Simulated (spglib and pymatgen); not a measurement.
Space group P4/mmm (No. 123); a = b = 3.891 Å, c = 6.829 Å, α = β = γ = 90.00°

| atom | site | symmetry | x | y | z |
|---|---|---|---|---|---|
| Zn | 1c | 4/mmm | 0.5000 | 0.5000 | 0.0000 |
| P | 1b | 4/mmm | 0.0000 | 0.0000 | 0.5000 |
| Pd | 4i | 2mm. | 0.0000 | 0.5000 | 0.2924 |
| Pd | 1a | 4/mmm | 0.0000 | 0.0000 | 0.0000 |

Problem. Decompose the zone-centre vibrations into irreducible representations and say which are IR or Raman active.

Solution. Point group 4/mmm, 7 atoms in the primitive cell, 21 modes. Γ = A1g + B1g + 2Eg + 4A2u + B2u + 5Eu. Acoustic: A2u + Eu. IR active: 3A2u + 4Eu. Raman active: A1g + B1g + 2Eg. Silent: B2u. (Labels as in phonopy's character tables, standard setting.)

Problem. Can this crystal be polar, piezoelectric or chiral, and how many independent tensor components has it?

Solution. 
* **Point group**: 4/mmm
* **Centre of inversion**: yes
* **Chiral (Sohncke) group**: no
* **Spontaneous polarisation**: forbidden
* **Dielectric tensor**: 2 independent; non-zero ε11, ε22, ε33
* **Piezoelectric tensor**: all zero
* **Elastic tensor**: 6 independent; non-zero C11, C12, C13, C22, C23, C33, C44, C55, C66

(Cartesian frame: a along x, b in the xy plane; Voigt indices.)

The structure is the DFT-relaxed one (GGA, GGA+U or r2SCAN) of Materials Project entry mp-1025258. Worked out with spglib and pymatgen to 0.01 Å.
